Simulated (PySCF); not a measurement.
Gas-phase reaction: C₄H₆ (butadiene) + 2 CH₃ = 3 C₂H₄

Method: PySCF energies plus ideal-gas RRHO corrections (1 bar). 'Table' is the NASA 1993 thermochemical table (part measured, part estimated). † marks an energy on the PBE0/def2-TZVP geometry and frequencies; other levels use their own. CCSD(T) freezes the core. 6-31G* has spherical d functions here. Open shells (unrestricted): CH₃ (multiplicity 2); the rest are closed-shell singlets. B3LYP is the form with VWN-RPA correlation. CCSD(T) isn't extrapolated to the basis-set limit; its ΔH°(298 K) is -234.6 kJ in def2-SVP and -239.8 kJ in def2-TZVPP. The harmonic model lacks anharmonicity and excited electronic states, which grow with temperature; levels with a mode under 35 cm⁻¹ are left out. Internal rotation in C₄H₆ (butadiene) is treated as a harmonic vibration of one conformer, which makes the entropy rough.

ΔH° and ΔS° at 298 K: table -246 kJ, -9 J/K; B3LYP/6-31G* -228 kJ, -10 J/K; CCSD(T)/def2-TZVPP† -240 kJ, -9 J/K; HF/def2-TZVP† -139 kJ, -9 J/K; M06-2X/def2-TZVP† -244 kJ, -9 J/K.

Task: With the heat capacities included, give log10 K at 600, 800, 1000, 1200, 1600 K for each.

Result: 
```
T (K)  table  B3LYP/6-31G*  CCSD(T)/def2-TZVPP†  HF/def2-TZVP†  M06-2X/def2-TZVP†
-----  -----  ------------  -------------------  -------------  -----------------
600     20.7          19.0                 20.2           11.4               20.5
800     15.1          13.9                 14.8            8.2               15.0
1000    11.8          10.8                 11.5            6.2               11.7
1200     9.5           8.7                  9.3            4.9                9.5
1600     6.6           6.1                  6.6            3.3                6.7
```
Ten kJ in ΔG° is worth 0.87 decades in K at 600 K and 0.33 at 1600 K. Holding ΔH° and ΔS° at their 298 K values would give 7.6 (table), 6.9 (B3LYP/6-31G*), 7.4 (CCSD(T)/def2-TZVPP†) at 1600 K.
